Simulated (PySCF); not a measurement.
Gas-phase reaction: 3 C2H4 → C4H6 (butadiene) + C2H6

Method: PySCF energies plus ideal-gas RRHO corrections (1 bar). 'Table' is the NASA 1993 thermochemical table (part measured, part estimated). † marks an energy on the PBE0/def2-TZVP geometry and frequencies. All species are closed-shell singlets.

ωB97M-V/def2-TZVP† gives ΔH°(298 K) = -133.0 kJ.

Question: What does PBE0/def2-QZVP† give, and where does the table lie?

Answer: PBE0/def2-QZVP†: -149.2 kJ. Table: -131.3 kJ.
